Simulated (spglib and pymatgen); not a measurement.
## DyNbO4 structure problem

The cell below is in an arbitrary setting: basis, origin, orientation and order of atoms are not standard.

```
CELL_PARAMETERS angstrom
     -1.76763    -4.94515    -0.10875
      1.84058    -6.00467   -10.57721
     -0.36611    -2.79223     6.06609
ATOMIC_POSITIONS crystal
  Dy 0.15883 0.66623 0.30537
  Dy 0.90883 0.41623 0.30537
  Nb 0.40245 0.92261 0.30537
  Nb 0.65245 0.17261 0.30537
  O  0.64207 0.25952 0.80885
  O  0.65900 0.08605 0.96191
  O  0.07517 0.32642 0.80885
  O  0.42559 0.82294 0.80189
  O  0.47556 0.42951 0.64883
  O  0.99249 0.75604 0.80189
  O  0.59210 0.65295 0.96191
  O  0.40866 0.99641 0.64883
```

Question: What is the symmetry of this crystal? Give space group, standard cell and sites.

Answer: Tetragonal, point group 4, Pearson symbol tI24; the primitive cell holds 12 atoms. Sites, in one of the equivalent choices of origin:

Space group I4₁ (No. 80); a = b = 5.2527 Å, c = 11.1234 Å, α = β = γ = 90.00°

```
atom  site  symmetry       x       y       z
----  ----  --------  ------  ------  ------
Dy      4a       2..  0.0000  0.0000  0.2500
Nb      4a       2..  0.0000  0.0000  0.7436
O       8b         1  0.6717  0.2483  0.1584
O       8b         1  0.1717  0.2483  0.0916
```

Structure: Materials Project mp-1440576, relaxed with DFT. (spglib and pymatgen; tolerance 0.01 Å.)
